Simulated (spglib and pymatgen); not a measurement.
The cell below is in an arbitrary setting: basis, origin, orientation and order of atoms are not standard.

```
CELL_PARAMETERS angstrom
      4.40303    -2.54209     8.59809
     -4.40303     2.54209     4.29904
     -4.40303    -2.54209    -4.29904
ATOMIC_POSITIONS crystal
  Lu 0.05064 0.48160 0.49517
  Lu 0.72094 0.15190 0.49517
  Zn 0.03345 0.97842 0.49517
  Zn 0.68437 0.81675 0.09233
  Zn 0.08721 0.11533 0.19659
  Zn 0.38579 0.11533 0.79375
  Zn 0.54746 0.46440 0.00918
  Zn 0.28504 0.71600 0.49517
  Zn 0.73814 0.16909 0.00918
  Zn 0.22412 0.16909 0.98115
  Zn 0.73814 0.65508 0.49517
  Zn 0.03345 0.46440 0.98115
  Zn 0.48654 0.91750 0.49517
  Zn 0.38579 0.31675 0.49517
  Zn 0.08721 0.81675 0.89801
  Zn 0.68437 0.51817 0.79375
  Zn 0.38579 0.81675 0.99517
  Zn 0.88579 0.81675 0.99517
  Zn 0.38579 0.51817 0.19659
```

Find the space group, the conventional cell and the occupied Wyckoff positions.

Trigonal, point group -3m, Pearson symbol hR19; the primitive cell holds 19 atoms. Sites, in one of the equivalent choices of origin:

Space group R-3m, hexagonal axes (No. 166); a = 8.8061 Å, b = 8.8061 Å, c = 12.8971 Å, α = 90.00°, β = 90.00°, γ = 120.00°

```
atom  site  symmetry       x       y       z
----  ----  --------  ------  ------  ------
Lu      6c        3m  0.0000  0.0000  0.3351
Zn     18h        .m  0.0093  0.5047  0.1523
Zn      6c        3m  0.0000  0.0000  0.1007
Zn      9d      .2/m  0.5000  0.5000  0.5000
Zn     18f        .2  0.0000  0.2986  0.0000
```

Structure: Materials Project mp-30715, relaxed with DFT. Analysis: spglib and pymatgen, 0.01 Å.
